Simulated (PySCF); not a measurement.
C4H9O2 (SMILES CC[OH+]C(C)=O), charge +1, singlet, geometry from GFN2-xTB; MP2/pc-1 run with PySCF.

Input for PySCF:
```python
from pyscf import gto, scf, mp

mol = gto.Mole()
mol.atom = '''
    C    -2.31843446    0.28439771    1.24196440
    C    -1.45010950   -0.12525503    0.07544291
    O    -0.05452132   -0.21006140    0.51966858
    C     1.07534686   -0.01470810   -0.63901067
    C     2.36925533   -0.15519508    0.00078978
    O     0.63097104    0.15746769   -1.68995539
    H    -2.23875717   -0.42724773    2.06031546
    H    -3.35538710    0.30505176    0.91865559
    H    -2.06286145    1.28119227    1.59772560
    H    -1.70409230   -1.12088312   -0.29252617
    H    -1.51385846    0.58976437   -0.75023359
    H     0.07317367    0.40909603    1.26785919
    H     2.38272608   -0.99973253    0.68982188
    H     3.12762669   -0.29607056   -0.76999241
    H     2.62348295    0.74414236    0.56555022
'''
mol.basis = 'pc-1'
mol.charge = 1
mol.verbose = 5
mol.build()

mf = scf.RHF(mol)
mf.kernel()

pt = mp.MP2(mf, frozen=6)
pt.kernel()
print('E(MP2) = %.10f' % pt.e_tot)
```

It wrote (shortened):

```
PySCF version 2.14.0

[INPUT] verbose = 5
[INPUT] max_memory = 4000
[INPUT] num. atoms = 15
[INPUT] num. electrons = 48
[INPUT] charge = 1
[INPUT] spin (= nelec alpha-beta = 2S) = 0
[INPUT] symmetry False subgroup None
[INPUT] Mole.unit = angstrom
[INPUT] Symbol           X                Y                Z      unit          X                Y                Z       unit  Magmom
[...]
[INPUT] ---------------- BASIS SET ----------------
[INPUT] l, kappa, [nprim/nctr], expnt,             c_1 c_2 ...
[INPUT] C
[...]
                                188.57            0.041496 -0.0002744    0
                                42.839            0.18263 -0.0025583    0
                                11.818            0.46129 -0.033375    0
                                3.5567            0.44931 -0.087305    0
                                0.54258              0 0.53415    0
                                0.16058              0    0    1
[...]
                                1.9298            0.23108    0
                                0.52522           0.51227    0
                                0.13608              0    1
[...]
[INPUT] H
[...]
                                1.8687            0.15564    0
                                0.41821           0.48898    0
                                0.1061               0    1
[...]
[INPUT] O
[...]
                                347.15            0.040248 -0.00031692    0
                                78.89             0.17921 -0.0025944    0
                                21.876            0.45978 -0.036241    0
                                6.6646            0.45234 -0.08779    0
                                1.0669               0 0.5332    0
                                0.307                0    0    1
[...]
                                3.6838            0.24962    0
                                0.99234           0.51347    0
                                0.24487              0    1
[...]
nuclear repulsion = 250.358352596337
number of shells = 36
number of NR pGTOs = 207
number of NR cGTOs = 129
basis = pc-1
ecp = {}

******** <class 'pyscf.scf.hf.RHF'> ********
method = RHF
initial guess = minao
damping factor = 0
level_shift factor = 0
DIIS = <class 'pyscf.scf.diis.CDIIS'>
diis_start_cycle = 1
diis_space = 8
diis_damp = 0
SCF conv_tol = 1e-09
SCF conv_tol_grad = None
SCF max_cycles = 50
direct_scf = True
direct_scf_tol = 1e-13
Set gradient conv threshold to 3.16228e-05
Initial guess from minao.
E1 = -910.6833969457845  E2 = 352.93257149459157  Ecoul = 393.51260107784947  Exc = -40.5800295832579
init E= -307.392472854856
cond(S) = 1317.079046667387
[...]
  mo_energy =
[-20.75089269 -20.73849235 -11.31188128 -11.30695498 -11.30527309
 -11.29767269  -1.85345657  -1.67227392  -1.35507249  -1.27702805
  -0.99185221  -0.83377231  -0.7029663   -0.68422079  -0.62847502
  -0.57997186  -0.55720278  -0.49983885  -0.48001042  -0.46748835
  -0.44398713  -0.41062773  -0.38870932  -0.35703325   0.04443953
   0.07961568   0.12644321   0.15020496   0.15853332   0.17622147
   0.17920059   0.20103743   0.21413289   0.2191604    0.23128982
   0.23902408   0.31757839   0.35702776   0.37001374   0.52915777
   0.53378808   0.57460381   0.58509449   0.59554092   0.63312465
   0.64637092   0.6988075    0.72683983   0.73800276   0.78787686
   0.79006006   0.79477351   0.80190641   0.80468751   0.81903804
   0.826708     0.83784068   0.8553117    0.87924338   0.91585036
   0.98151145   1.00563009   1.08397472   1.14527435   1.1726084
   1.24608737   1.26265398   1.29454453   1.49368877   1.53143426
   1.57203902   1.58874869   1.61715065   1.68499159   1.77934366
   1.81716807   1.8895437    1.97174032   1.98348591   2.00860999
   2.04073093   2.08370119   2.09123448   2.10142784   2.10794018
   2.13152288   2.14690773   2.15896491   2.17472641   2.17944965
   2.19842715   2.20680744   2.29395399   2.33424494   2.35449234
   2.39399892   2.4375343    2.45244155   2.51362717   2.52369612
   2.56630736   2.6189513    2.61990453   2.69231045   2.75486754
   2.79296485   2.83263719   2.86525395   2.89838112   2.90664691
   2.96581756   2.99530564   3.01930855   3.08291069   3.1518363
   3.18796822   3.27718549   3.28088908   3.29166359   3.34994097
   3.44621354   3.49046902   3.50604606   3.52492516   3.56716764
   3.587305     3.62038987   3.62517929   3.90340203]
E1 = -899.219668488803  E2 = 342.97869046636765  Ecoul = 382.87797115662414  Exc = -39.89928069025649
cycle= 1 E= -305.882625426098  delta_E= 1.51  |g|= 0.862  |ddm|= 3.35
[...]
  mo_energy =
[-2.09618391e+01 -2.05591666e+01 -1.19714224e+01 -1.16577930e+01
 -1.16085600e+01 -1.14520429e+01 -1.80057752e+00 -1.69124147e+00
 -1.40116414e+00 -1.30028152e+00 -1.15420451e+00 -1.12075356e+00
 -1.00993790e+00 -9.97490151e-01 -9.53663472e-01 -9.00919477e-01
 -8.61328059e-01 -8.42441332e-01 -8.18888458e-01 -7.74691905e-01
 -7.67856119e-01 -7.48104400e-01 -7.20001193e-01 -6.91507580e-01
 -1.52489115e-01 -1.20383259e-01 -7.87087205e-02 -1.94471280e-02
 -3.99573579e-03  1.22833609e-02  3.51611235e-02  4.05683551e-02
  5.25107247e-02  6.41589319e-02  8.30086853e-02  9.12627852e-02
  1.13675867e-01  1.67679023e-01  2.03249547e-01  3.01903055e-01
  3.34784499e-01  3.60226067e-01  3.67910795e-01  3.73600440e-01
  3.94976361e-01  4.11048972e-01  4.67576782e-01  5.10198457e-01
  5.43476888e-01  5.72106553e-01  5.75497558e-01  5.95604149e-01
  6.12815904e-01  6.24137049e-01  6.40793199e-01  6.67369055e-01
  6.81840769e-01  6.92185766e-01  7.04087077e-01  7.46625702e-01
  7.66204440e-01  8.38907471e-01  9.03242475e-01  9.36547333e-01
  1.01609345e+00  1.04619520e+00  1.08759121e+00  1.13542008e+00
  1.23676471e+00  1.31179447e+00  1.33808023e+00  1.35266463e+00
  1.40317839e+00  1.43083539e+00  1.53635537e+00  1.58867994e+00
  1.60732784e+00  1.67546366e+00  1.69509909e+00  1.76428916e+00
  1.80877405e+00  1.83242114e+00  1.84456703e+00  1.87952525e+00
[...]
  1.87822178e+00  1.90961815e+00  1.92240239e+00  1.94305569e+00
  1.97253219e+00  1.98942135e+00  2.00493959e+00  2.01235108e+00
  2.02481918e+00  2.04029887e+00  2.05021416e+00  2.07805578e+00
  2.13467836e+00  2.19748477e+00  2.21706814e+00  2.25054982e+00
  2.29181379e+00  2.30613625e+00  2.37070119e+00  2.39363027e+00
  2.40926024e+00  2.43678061e+00  2.46527157e+00  2.52282997e+00
  2.58213130e+00  2.62712718e+00  2.69411089e+00  2.71853147e+00
  2.75189793e+00  2.76226951e+00  2.82226981e+00  2.83954099e+00
  2.87299601e+00  2.94000472e+00  2.97735676e+00  3.01927289e+00
  3.12200404e+00  3.12734010e+00  3.13280240e+00  3.24153619e+00
  3.30312725e+00  3.35104497e+00  3.37186318e+00  3.38727784e+00
  3.41456428e+00  3.46715211e+00  3.47810332e+00  3.50023427e+00
  3.70315328e+00]
E1 = -902.478389874978  E2 = 346.0383586215912  Ecoul = 386.1444171710054  Exc = -40.10605854941417
cycle= 10 E= -306.08167865705  delta_E= -1.26e-08  |g|= 3.82e-05  |ddm|= 0.000296
[...]
  mo_energy =
[-2.08624320e+01 -2.08086931e+01 -1.16312006e+01 -1.14791406e+01
 -1.14454202e+01 -1.13869408e+01 -1.71864320e+00 -1.65786825e+00
 -1.27207835e+00 -1.21722008e+00 -1.07807647e+00 -1.03531335e+00
 -9.46096187e-01 -9.31331580e-01 -8.97391050e-01 -8.62462694e-01
 -8.35529572e-01 -7.84103124e-01 -7.69297228e-01 -7.50510857e-01
 -7.36118116e-01 -7.13400157e-01 -6.99885942e-01 -6.81677144e-01
 -6.67573405e-02 -5.13569071e-02  1.63318933e-02  2.40899973e-02
  2.48344827e-02  5.15409604e-02  6.90084762e-02  7.51610150e-02
  8.33711629e-02  9.57207598e-02  1.06206438e-01  1.25133932e-01
  1.81824664e-01  2.08846427e-01  2.37589013e-01  3.69582453e-01
  3.92536918e-01  4.10996509e-01  4.19349202e-01  4.31730020e-01
  4.47942581e-01  4.96384314e-01  5.47263198e-01  5.61937005e-01
  6.02308289e-01  6.45808524e-01  6.56263217e-01  6.64151027e-01
  6.68484035e-01  6.83531248e-01  7.14373460e-01  7.26906914e-01
  7.32612480e-01  7.46570936e-01  7.54965107e-01  7.97148579e-01
  8.14415825e-01  8.48990976e-01  9.47359887e-01  9.91138893e-01
  1.02640724e+00  1.08718050e+00  1.10758357e+00  1.13462391e+00
  1.32208517e+00  1.38431577e+00  1.39779802e+00  1.42412407e+00
  1.46511577e+00  1.51803264e+00  1.62685273e+00  1.65364308e+00
  1.68264023e+00  1.77168898e+00  1.78633127e+00  1.84958206e+00
  1.87822386e+00  1.90961720e+00  1.92240339e+00  1.94305313e+00
  1.97252626e+00  1.98942491e+00  2.00493813e+00  2.01235164e+00
  2.02482008e+00  2.04029863e+00  2.05021489e+00  2.07805580e+00
  2.13467836e+00  2.19748480e+00  2.21706797e+00  2.25054506e+00
  2.29180890e+00  2.30613213e+00  2.37070042e+00  2.39363211e+00
  2.40925701e+00  2.43677697e+00  2.46526733e+00  2.52282787e+00
  2.58212982e+00  2.62712249e+00  2.69410718e+00  2.71853146e+00
  2.75189298e+00  2.76226987e+00  2.82227043e+00  2.83953941e+00
  2.87299769e+00  2.94000666e+00  2.97735727e+00  3.01927101e+00
  3.12199936e+00  3.12733373e+00  3.13279621e+00  3.24153919e+00
  3.30312519e+00  3.35104142e+00  3.37185999e+00  3.38727878e+00
  3.41455706e+00  3.46714541e+00  3.47810355e+00  3.50023846e+00
  3.70315050e+00]
E1 = -902.4783997461404  E2 = 346.0383684919325  Ecoul = 386.14442587607215  Exc = -40.10605738413966
cycle= 11 E= -306.081678657871  delta_E= -8.21e-10  |g|= 9.51e-06  |ddm|= 8.07e-05
[...]
  mo_energy =
[-2.08624356e+01 -2.08086915e+01 -1.16311964e+01 -1.14791423e+01
 -1.14454174e+01 -1.13869414e+01 -1.71864279e+00 -1.65786915e+00
 -1.27207747e+00 -1.21722054e+00 -1.07807795e+00 -1.03531379e+00
 -9.46095880e-01 -9.31332766e-01 -8.97390930e-01 -8.62462789e-01
 -8.35529075e-01 -7.84102899e-01 -7.69297815e-01 -7.50510060e-01
 -7.36118131e-01 -7.13400860e-01 -6.99886114e-01 -6.81677737e-01
 -6.67562436e-02 -5.13582931e-02  1.63316617e-02  2.40899436e-02
  2.48346750e-02  5.15405989e-02  6.90083450e-02  7.51607599e-02
  8.33714352e-02  9.57209141e-02  1.06206148e-01  1.25133401e-01
  1.81824823e-01  2.08846444e-01  2.37589238e-01  3.69582436e-01
  3.92536544e-01  4.10996572e-01  4.19348933e-01  4.31729618e-01
  4.47942557e-01  4.96384309e-01  5.47262956e-01  5.61936892e-01
  6.02308048e-01  6.45807308e-01  6.56263539e-01  6.64151052e-01
  6.68483629e-01  6.83530605e-01  7.14373262e-01  7.26906973e-01
  7.32612043e-01  7.46571223e-01  7.54964794e-01  7.97148397e-01
  8.14416643e-01  8.48991406e-01  9.47359583e-01  9.91137893e-01
  1.02640728e+00  1.08717998e+00  1.10758296e+00  1.13462375e+00
  1.32208547e+00  1.38431531e+00  1.39779809e+00  1.42412368e+00
  1.46511486e+00  1.51803298e+00  1.62685246e+00  1.65364252e+00
  1.68264006e+00  1.77168885e+00  1.78633192e+00  1.84958261e+00
  1.87822306e+00  1.90961610e+00  1.92240235e+00  1.94305250e+00
  1.97252672e+00  1.98942438e+00  2.00493771e+00  2.01235104e+00
  2.02481963e+00  2.04029830e+00  2.05021452e+00  2.07805533e+00
  2.13467766e+00  2.19748458e+00  2.21706773e+00  2.25054534e+00
  2.29180928e+00  2.30613224e+00  2.37069985e+00  2.39363179e+00
  2.40925609e+00  2.43677569e+00  2.46526744e+00  2.52282717e+00
  2.58212897e+00  2.62712224e+00  2.69410725e+00  2.71853114e+00
  2.75189317e+00  2.76226931e+00  2.82226963e+00  2.83953851e+00
  2.87299679e+00  2.94000594e+00  2.97735581e+00  3.01927049e+00
  3.12199947e+00  3.12733413e+00  3.13279638e+00  3.24153863e+00
  3.30312523e+00  3.35104151e+00  3.37186002e+00  3.38727847e+00
  3.41455757e+00  3.46714608e+00  3.47810340e+00  3.50023772e+00
  3.70314803e+00]
E1 = -902.478388961942  E2 = 346.03835770769336  Ecoul = 386.144414354613  Exc = -40.106056646919626
Extra cycle  E= -306.081678657912  delta_E= -4.07e-11  |g|= 3.97e-06  |ddm|= 1.43e-05
converged SCF energy = -306.081678657912

******** <class 'pyscf.mp.mp2.RMP2'> ********
nocc = 18, nmo = 123
frozen orbitals 6
transform (ia|jb) incore
E(RMP2) = -307.012049739087  E_corr = -0.930371081175291
E(SCS-RMP2) = -306.999239594271  E_corr = -0.917560936359397
E_corr(same-spin) = -0.229481955058791
E_corr(oppo-spin) = -0.7008891261165
E(MP2) = -307.0120497391
```
